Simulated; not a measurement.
DFT, PBE, plane waves, the program's default PAW files: Sr(AsO3)2, atoms displaced (from the phase in space group 193, mp-983061) (O12As4Sr2), 18 atoms. Basis and mesh were picked for this test and aren't claimed converged.

```json
{
  "cell": "4.87, 4.87, 10.90 Å; 90, 90, 120°",
  "distance_to_the_nearest_atom": "1.76 to 2.47 Å",
  "task": "single point",
  "k mesh": "6×6×2",
  "hamiltonian.xc": "pbe",
  "kind_of_files": "paw",
  "scf.occupations.method": "fermi_dirac",
  "scf.occupations.width": "0.05 eV",
  "output.forces": "true",
  "binding of workers (--pin)": "off",
  "k-point pools (--kpoint-pools)": "1",
  "memory maximum (--max-ram)": "8GiB",
  "accuracy": "medium (default)",
  "basis.precision": "auto (default)",
  "basis.xc_grid": "2 (default)",
  "scf.mixing.algorithm": "auto (default)",
  "scf.mixing.preconditioner": "auto (default)",
  "scf.convergence.dr2_threshold": "2.24331e-07 (default)",
  "scf.lower_state_search": "light (default)",
  "k-points after symmetry": "40",
  "bands_at_the_start": "94",
  "electrons": "152",
  "plane waves at Γ": "4399",
  "cutoff (eV)": "420",
  "FFT grid": "36×36×75",
  "symmetry_operations": "1"
}
```

One run each.

All on 4 threads. Base settings, kept where nothing else is said: scf.eigensolver.kind = auto (default), scf.eigensolver.mixed_precision = false (default), scf.eigensolver.cushion = auto (default), scf.eigensolver.full_accuracy = false (default), scf.algorithm = auto (default) (scf.eigensolver.max_subspace_factor, scf.eigensolver.real_solve not set). The settings tried:
- scf.eigensolver.kind = davidson, scf.eigensolver.mixed_precision = true
- scf.eigensolver.real_solve = false
- scf.eigensolver.full_accuracy = true
- the base settings
- scf.algorithm = density_mixing
- scf.eigensolver.kind = davidson
- scf.eigensolver.kind = davidson, scf.eigensolver.max_subspace_factor = 2
- scf.eigensolver.mixed_precision = true
- scf.algorithm = direct_min
- scf.eigensolver.kind = davidson, scf.eigensolver.cushion = true
- scf.eigensolver.kind = davidson, scf.eigensolver.max_subspace_factor = 6

Problem. Name the extremes by applications of H to a band: fewest, most, and any that don't converge.

Solution. Fewest applications of H to a band, with those close behind: scf.eigensolver.real_solve = false (64585); the base settings (64639); scf.algorithm = density_mixing (64639). Most among those that reach the base run's result: scf.algorithm = direct_min (192061). All converged.

```csv
setting,applications of H to a band,"SCF iterations (all cycles of the run, searches included)",end
scf.eigensolver.real_solve = false,64585,8,converged
the base settings,64639,8,converged
scf.algorithm = density_mixing,64639,8,converged
"scf.eigensolver.kind = davidson, scf.eigensolver.max_subspace_factor = 6",85108,7,converged
scf.eigensolver.kind = davidson,89698,7,converged
"scf.eigensolver.kind = davidson, scf.eigensolver.mixed_precision = true",89855,7,converged
scf.eigensolver.mixed_precision = true,89855,7,converged
"scf.eigensolver.kind = davidson, scf.eigensolver.cushion = true",92516,7,converged
"scf.eigensolver.kind = davidson, scf.eigensolver.max_subspace_factor = 2",99306,7,converged
scf.eigensolver.full_accuracy = true,147159,7,converged
scf.algorithm = direct_min,192061,7,converged
```

An iteration's cost differs between solvers, so these counts don't give the time.

Keys are those of the program.
